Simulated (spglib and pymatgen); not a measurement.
## La$_{2}$(Zn$_{2}$Ge)$_{3}$: one structure

```
CELL_PARAMETERS angstrom
      7.67128     0.00000     0.00000
     -3.83564     6.64352     0.00000
      0.00000     0.00000     4.13505
ATOMIC_POSITIONS crystal
  La 0.66667 0.33333 0.00000
  La 0.33333 0.66667 0.00000
  Zn 0.71179 0.00000 0.50000
  Zn 0.28821 0.28821 0.50000
  Zn 0.00000 0.71179 0.50000
  Zn 0.18770 0.00000 0.00000
  Zn 0.81230 0.81230 0.00000
  Zn 0.00000 0.18770 0.00000
  Ge 0.37790 0.00000 0.50000
  Ge 0.62210 0.62210 0.50000
  Ge 0.00000 0.37790 0.50000
```

### Question
Compute the reciprocal basis b1, b2, b3 (a_i·b_j = 2π δ_ij).

### Answer
rows in 1/Å:
```
0.8191  0.4729  0.0000
0.0000  0.9458  0.0000
0.0000  0.0000  1.5195
```

Zone volume 1.177 Å⁻³.

### Question
How many irreducible k-points remain of a Γ-centred 4×4×6 mesh, with time reversal?

### Answer
16 of 96.

### Question
Which high-symmetry points and path would a band plot use?

### Answer
One answer among several that fit: the path of Hinuma et al. (seekpath, lattice type hP2): Γ–M, M–K, K–Γ, Γ–A, A–L, L–H, H–A, L–M, H–K.

```tsv
point	k1	k2	k3
Γ	0.0000	0.0000	0.0000
M	0.5000	0.0000	0.0000
K	0.3333	0.3333	0.0000
A	0.0000	0.0000	0.5000
L	0.5000	0.0000	0.5000
H	0.3333	0.3333	0.5000
```

Structure: Materials Project mp-20624, relaxed with DFT. Analysis: spglib and pymatgen, 0.01 Å.
